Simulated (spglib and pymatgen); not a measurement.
```yaml
crystal:
  lattice:
    - [4.21865, 0.00000, 0.00000]
    - [0.00000, 4.21865, 0.00000]
    - [0.00000, 0.00000, 11.08436]
  atoms:
    - { symbol: Gd, position: [0.00000, 0.00000, 0.69487] }
    - { symbol: Gd, position: [0.00000, 0.00000, 0.30513] }
    - { symbol: Ga, position: [0.50000, 0.00000, 0.88553] }
    - { symbol: Ga, position: [0.50000, 0.00000, 0.11447] }
    - { symbol: Ga, position: [0.00000, 0.50000, 0.88553] }
    - { symbol: Ga, position: [0.00000, 0.50000, 0.11447] }
    - { symbol: Ga, position: [0.50000, 0.00000, 0.50000] }
    - { symbol: Ga, position: [0.00000, 0.50000, 0.50000] }
    - { symbol: Ga, position: [0.50000, 0.50000, 0.69558] }
    - { symbol: Ga, position: [0.50000, 0.50000, 0.30442] }
    - { symbol: Co, position: [0.00000, 0.00000, 0.00000] }
```

Q: Compute the reciprocal basis b1, b2, b3 (a_i·b_j = 2π δ_ij).

A: rows in 1/Å:
```
1.4894  0.0000  0.0000
0.0000  1.4894  0.0000
0.0000  0.0000  0.5669
```

Zone volume 1.257 Å⁻³.

Q: How many irreducible k-points remain of a Γ-centred 8×8×4 mesh, with time reversal?

A: 45 of 256.

The structure is the DFT-relaxed one (GGA, GGA+U or r2SCAN) of Materials Project entry mp-1102482. Worked out with spglib and pymatgen to 0.01 Å.
